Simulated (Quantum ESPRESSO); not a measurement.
Worked example: self-consistent single point of HfC (Fm-3m, 2 atoms in the cell) in Quantum ESPRESSO

Method: LDA (PZ), GBRV 1.5 ultrasoft (LDA) pseudopotentials (plane waves; Quantum ESPRESSO).

Input:

```fortran
&control
    calculation = 'scf'
    prefix = 'HfC'
    outdir = './out'
    pseudo_dir = './'
    verbosity = 'high'
    tprnfor = .true.
    tstress = .true.
/
&system
    ibrav = 0
    nat = 2
    ntyp = 2
    ecutwfc = 40
    ecutrho = 320
    occupations = 'smearing'
    smearing = 'fd'
    degauss = 0.0073499
/
&electrons
    conv_thr = 1.0e-11
/
ATOMIC_SPECIES
Hf   178.4900  hf_lda_v1.uspp.F.UPF
C     12.0110  c_lda_v1.2.uspp.F.UPF
ATOMIC_POSITIONS angstrom
Hf    0.0000000000    0.0000000000    0.0000000000
C     2.3316000000    2.3316000000    2.3316000000
K_POINTS automatic
12 12 12  0 0 0
CELL_PARAMETERS angstrom
   0.0000000000     2.3316000000     2.3316000000
   2.3316000000     0.0000000000     2.3316000000
   2.3316000000     2.3316000000     0.0000000000
```

The program printed (abridged):

```
     Message from routine setup:
     using ibrav=0 with symmetry is DISCOURAGED, use correct ibrav instead
     G-vector sticks info
     --------------------
     sticks:   dense  smooth     PW     G-vecs:    dense   smooth      PW
     Sum         847     433    139                16529     5817    1067

     bravais-lattice index     =            0
     lattice parameter (alat)  =       6.2311  a.u.
     unit-cell volume          =     171.0759 (a.u.)^3
     number of atoms/cell      =            2
     number of atomic types    =            2
     number of electrons       =        16.00
     number of Kohn-Sham states=           12
     kinetic-energy cutoff     =      40.0000  Ry
     charge density cutoff     =     320.0000  Ry
     scf convergence threshold =      1.0E-11
     mixing beta               =       0.7000
     number of iterations used =            8  plain     mixing
     Exchange-correlation= SLA  PZ   NOGX NOGC
                           (   1   1   0   0   0   0   0)

     crystal axes: (cart. coord. in units of alat)
               a(1) = (   0.000000   0.707107   0.707107 )
               a(2) = (   0.707107   0.000000   0.707107 )
               a(3) = (   0.707107   0.707107   0.000000 )

     reciprocal axes: (cart. coord. in units 2 pi/alat)
               b(1) = ( -0.707107  0.707107  0.707107 )
               b(2) = (  0.707107 -0.707107  0.707107 )
               b(3) = (  0.707107  0.707107 -0.707107 )

     ./hf_lda_v1.uspp.F.UPF
     Pseudo is Ultrasoft + core correction, Zval = 12.0
     Using radial grid of  921 points,  8 beta functions with:
     Q(r) pseudized with  6 coefficients,  rinner =    1.200   1.200   1.200
                                                       1.200   1.200   1.200
                                                       1.200

     ./c_lda_v1.2.uspp.F.UPF
     Pseudo is Ultrasoft + core correction, Zval =  4.0
     Using radial grid of  721 points,  4 beta functions with:
     Q(r) pseudized with  8 coefficients,  rinner =    1.100   1.100   1.100

     atomic species   valence    mass     pseudopotential
     Hf               12.00   178.49000     Hf( 1.00)
     C                 4.00    12.01100     C ( 1.00)

     48 Sym. Ops., with inversion, found

   Cartesian axes

     site n.     atom                  positions (alat units)
         1        Hf     tau(   1) = (   0.0000000   0.0000000   0.0000000  )
         2        C      tau(   2) = (   0.7071068   0.7071068   0.7071068  )

   Crystallographic axes

     site n.     atom                  positions (cryst. coord.)
         1        Hf     tau(   1) = (  0.0000000  0.0000000  0.0000000  )
         2        C      tau(   2) = (  0.5000000  0.5000000  0.5000000  )

     number of k points=    72  Fermi-Dirac smearing, width (Ry)=  0.0073
                       cart. coord. in units 2pi/alat
        k(    1) = (   0.0000000   0.0000000   0.0000000), wk =   0.0011574
        k(    2) = (   0.0589256   0.0589256  -0.0589256), wk =   0.0092593
        k(    3) = (   0.1178511   0.1178511  -0.1178511), wk =   0.0092593
   [... 69 lines left out ...]

     Dense  grid:    16529 G-vectors     FFT dimensions: (  36,  36,  36)

     Smooth grid:     5817 G-vectors     FFT dimensions: (  25,  25,  25)

     Initial potential from superposition of free atoms

     starting charge      14.0000, renormalised to      16.0000

     negative rho (up, down):  1.224E-01 0.000E+00

     Self-consistent Calculation

     iteration #  1     ecut=    40.00 Ry     beta= 0.70
     Davidson diagonalization with overlap

---- Real-time Memory Report at c_bands before calling an iterative solver
           151 MiB given to the printing process from OS
            34 MiB allocation reported by mallinfo(arena+hblkhd)
------------------
     ethr =  1.00E-02,  avg # of iterations =  2.0

     negative rho (up, down):  1.075E-01 0.000E+00

     total energy              =    -169.23266537 Ry
     estimated scf accuracy    <       2.55797574 Ry

     iteration #  2     ecut=    40.00 Ry     beta= 0.70
     Davidson diagonalization with overlap

---- Real-time Memory Report at c_bands before calling an iterative solver
           172 MiB given to the printing process from OS
            51 MiB allocation reported by mallinfo(arena+hblkhd)
------------------
     ethr =  1.00E-02,  avg # of iterations =  3.6

     negative rho (up, down):  1.087E-01 0.000E+00

     total energy              =    -169.80778487 Ry
     estimated scf accuracy    <       2.32898446 Ry

     iteration #  3     ecut=    40.00 Ry     beta= 0.70
     Davidson diagonalization with overlap

---- Real-time Memory Report at c_bands before calling an iterative solver
           173 MiB given to the printing process from OS
            51 MiB allocation reported by mallinfo(arena+hblkhd)
------------------
     ethr =  1.00E-02,  avg # of iterations =  2.0

     negative rho (up, down):  1.118E-01 0.000E+00

     total energy              =    -170.24931626 Ry
     estimated scf accuracy    <       0.01527131 Ry

   [... 7 blocks of this kind left out ...]

     iteration # 11     ecut=    40.00 Ry     beta= 0.70
     Davidson diagonalization with overlap

---- Real-time Memory Report at c_bands before calling an iterative solver
           173 MiB given to the printing process from OS
            52 MiB allocation reported by mallinfo(arena+hblkhd)
------------------
     ethr =  7.25E-12,  avg # of iterations =  1.5

     negative rho (up, down):  1.129E-01 0.000E+00

     total energy              =    -170.25371523 Ry
     estimated scf accuracy    <          4.4E-11 Ry

     iteration # 12     ecut=    40.00 Ry     beta= 0.70
     Davidson diagonalization with overlap

---- Real-time Memory Report at c_bands before calling an iterative solver
           173 MiB given to the printing process from OS
            52 MiB allocation reported by mallinfo(arena+hblkhd)
------------------
     ethr =  2.76E-13,  avg # of iterations =  3.0

     negative rho (up, down):  1.129E-01 0.000E+00

     End of self-consistent calculation

          k = 0.0000 0.0000 0.0000 (   725 PWs)   bands (ev):

   -45.9868 -14.4559 -14.4559 -14.4559   2.9298  16.0599  16.0599  16.0599
    16.3648  16.3648  16.3648  18.3717

     occupation numbers
     1.0000   1.0000   1.0000   1.0000   1.0000   0.0000   0.0000   0.0000
     0.0000   0.0000   0.0000   0.0000

          k = 0.0589 0.0589-0.0589 (   731 PWs)   bands (ev):

   -45.9842 -14.5035 -14.4606 -14.4606   3.1035  14.9627  15.2792  15.2792
    16.6886  16.6886  17.0447  19.1842

     occupation numbers
     1.0000   1.0000   1.0000   1.0000   1.0000   0.6789   0.0819   0.0819
     0.0000   0.0000   0.0000   0.0000

   [... 70 blocks of this kind left out ...]

     the Fermi energy is    15.0376 ev

!    total energy              =    -170.25371523 Ry
     estimated scf accuracy    <          7.1E-12 Ry
     smearing contrib. (-TS)   =      -0.00069698 Ry
     internal energy E=F+TS    =    -170.25301825 Ry

     The total energy is F=E-TS. E is the sum of the following terms:
     one-electron contribution =      -9.04444093 Ry
     hartree contribution      =      12.85290589 Ry
     xc contribution           =     -78.94391210 Ry
     ewald contribution        =     -95.11757111 Ry

     convergence has been achieved in  12 iterations

     negative rho (up, down):  1.129E-01 0.000E+00

     Forces acting on atoms (cartesian axes, Ry/au):

     atom    1 type  1   force =    -0.00000000    0.00000000   -0.00000000
     atom    2 type  2   force =    -0.00000000    0.00000000    0.00000000

     Total force =     0.000000     Total SCF correction =     0.000000

     negative rho (up, down):  1.129E-01 0.000E+00
          total   stress  (Ry/bohr**3)                   (kbar)     P=     -138.03
  -0.00093828   0.00000000   0.00000000         -138.03        0.00        0.00
   0.00000000  -0.00093828   0.00000000            0.00     -138.03        0.00
   0.00000000   0.00000000  -0.00093828            0.00        0.00     -138.03

   JOB DONE.
```

The run converged in 12 iterations.

The starting cell has typed, rounded lattice constants, without a prior relaxation at this level. Its lattice was rescaled by up to half a per cent. With a pressure of about -14 GPa the cell is away from its equilibrium volume at this level.
